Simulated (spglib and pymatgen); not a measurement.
Space group P4/nmm, origin choice 1 (No. 129); a = 3.664 Å, b = 3.664 Å, c = 5.809 Å, α = 90.00°, β = 90.00°, γ = 90.00°

| atom | site | symmetry | x | y | z |
|---|---|---|---|---|---|
| Fe | 2c | 4mm | 0.5000 | 0.0000 | 0.3178 |
| Fe | 2a | -4m2 | 0.0000 | 0.0000 | 0.0000 |
| As | 2c | 4mm | 0.0000 | 0.5000 | 0.2651 |

### Question
List all atoms of the conventional cell.

### Answer
6 atoms, in fractional coordinates:

```csv
atom,x,y,z
Fe,0.0000,0.5000,0.6822
Fe,0.5000,0.0000,0.3178
Fe,0.0000,0.0000,0.0000
Fe,0.5000,0.5000,0.0000
As,0.0000,0.5000,0.2651
As,0.5000,0.0000,0.7349
```

Coordinates from mp-20426 of the Materials Project (computed, not measured). Analysis: spglib and pymatgen, 0.01 Å.
